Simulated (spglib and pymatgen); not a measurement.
Space group R-3, hexagonal axes (No. 148); a = 9.2889 Å, b = 9.2889 Å, c = 10.9841 Å, α = 90.00°, β = 90.00°, γ = 120.00°

```json
[
 {"atom": "Mo", "site": "18f", "symmetry": "1", "x": "0.0160", "y": "0.1772", "z": "0.3893"},
 {"atom": "S", "site": "18f", "symmetry": "1", "x": "0.0186", "y": "0.3817", "z": "0.2486"},
 {"atom": "S", "site": "6c", "symmetry": "3.", "x": "0.0000", "y": "0.0000", "z": "0.2210"}
]
```

Generate every atomic position in the conventional cell.

42 atoms, in fractional coordinates:

| atom | x | y | z |
|---|---|---|---|
| Mo | 0.0160 | 0.1772 | 0.3893 |
| Mo | 0.1561 | 0.5055 | 0.0560 |
| Mo | 0.1612 | 0.9840 | 0.3893 |
| Mo | 0.1721 | 0.6827 | 0.2774 |
| Mo | 0.1772 | 0.1612 | 0.6107 |
| Mo | 0.3173 | 0.4895 | 0.2774 |
| Mo | 0.3493 | 0.8439 | 0.0560 |
| Mo | 0.4895 | 0.1721 | 0.7226 |
| Mo | 0.4945 | 0.6507 | 0.0560 |
| Mo | 0.5055 | 0.3493 | 0.9440 |
| Mo | 0.5105 | 0.8279 | 0.2774 |
| Mo | 0.6507 | 0.1561 | 0.9440 |
| Mo | 0.6827 | 0.5105 | 0.7226 |
| Mo | 0.8228 | 0.8388 | 0.3893 |
| Mo | 0.8279 | 0.3173 | 0.7226 |
| Mo | 0.8388 | 0.0160 | 0.6107 |
| Mo | 0.8439 | 0.4945 | 0.9440 |
| Mo | 0.9840 | 0.8228 | 0.6107 |
| S | 0.0186 | 0.3817 | 0.2486 |
| S | 0.0298 | 0.3147 | 0.5819 |
| S | 0.0484 | 0.6964 | 0.0847 |
| S | 0.2850 | 0.9702 | 0.5819 |
| S | 0.3036 | 0.3519 | 0.0847 |
| S | 0.3147 | 0.2850 | 0.4181 |
| S | 0.3519 | 0.0484 | 0.9153 |
| S | 0.3631 | 0.9814 | 0.2486 |
| S | 0.3817 | 0.3631 | 0.7514 |
| S | 0.6183 | 0.6369 | 0.2486 |
| S | 0.6369 | 0.0186 | 0.7514 |
| S | 0.6481 | 0.9516 | 0.0847 |
| S | 0.6853 | 0.7150 | 0.5819 |
| S | 0.6964 | 0.6481 | 0.9153 |
| S | 0.7150 | 0.0298 | 0.4181 |
| S | 0.9516 | 0.3036 | 0.9153 |
| S | 0.9702 | 0.6853 | 0.4181 |
| S | 0.9814 | 0.6183 | 0.7514 |
| S | 0.0000 | 0.0000 | 0.2210 |
| S | 0.0000 | 0.0000 | 0.7790 |
| S | 0.3333 | 0.6667 | 0.4457 |
| S | 0.3333 | 0.6667 | 0.8877 |
| S | 0.6667 | 0.3333 | 0.1123 |
| S | 0.6667 | 0.3333 | 0.5543 |

Structure: Materials Project mp-2164, relaxed with DFT. (spglib and pymatgen; tolerance 0.01 Å.)
